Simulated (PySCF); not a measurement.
Gas-phase reaction: 2 (CH₃)₃SiH + H₂CSiH₂ + CH₃C(CH₃)₂CH₃ = 3 Si(CH₃)₄

Computed with PySCF and rigid-rotor harmonic-oscillator thermochemistry at 1 bar. † marks an energy on the PBE0/def2-TZVP geometry and frequencies; other levels use their own. All species are closed-shell singlets. B3LYP is the form with VWN-RPA correlation. H₂CSiH₂: computed as isolated molecules; such fragments, hydroxides, amides, oligomers or adducts are transient or little studied in the gas. The harmonic model lacks anharmonicity and excited electronic states, which grow with temperature; levels with a mode under 35 cm⁻¹ are left out. Internal rotation in (CH₃)₃SiH, CH₃C(CH₃)₂CH₃, Si(CH₃)₄ is treated as a harmonic vibration of one conformer, which makes the entropy rough.

ΔH° and ΔS° at 298 K: B3LYP/def2-TZVP† -346 kJ, -143 J/K; BLYP/def2-TZVP† -327 kJ, -143 J/K; PBE/def2-TZVP† -356 kJ, -143 J/K; PBE0/def2-SVP† -354 kJ, -143 J/K; PBE0/def2-TZVP -373 kJ, -143 J/K; r2SCAN/def2-TZVP† -380 kJ, -143 J/K.

Task: With the heat capacities included, give log10 K (1 bar) at 500, 800, 1000, 1800, 2500 K from B3LYP/def2-TZVP†, BLYP/def2-TZVP†, PBE/def2-TZVP†, PBE0/def2-SVP†, PBE0/def2-TZVP, r2SCAN/def2-TZVP†.

Result: 
| T (K) | B3LYP/def2-TZVP† | BLYP/def2-TZVP† | PBE/def2-TZVP† | PBE0/def2-SVP† | PBE0/def2-TZVP | r2SCAN/def2-TZVP† |
|---|---|---|---|---|---|---|
| 500 | 28.9 | 26.9 | 29.9 | 29.7 | 31.7 | 32.4 |
| 800 | 15.6 | 14.4 | 16.3 | 16.1 | 17.4 | 17.8 |
| 1000 | 11.3 | 10.3 | 11.8 | 11.7 | 12.6 | 13.0 |
| 1800 | 3.6 | 3.1 | 3.9 | 3.9 | 4.4 | 4.6 |
| 2500 | 1.0 | 0.6 | 1.3 | 1.2 | 1.6 | 1.7 |
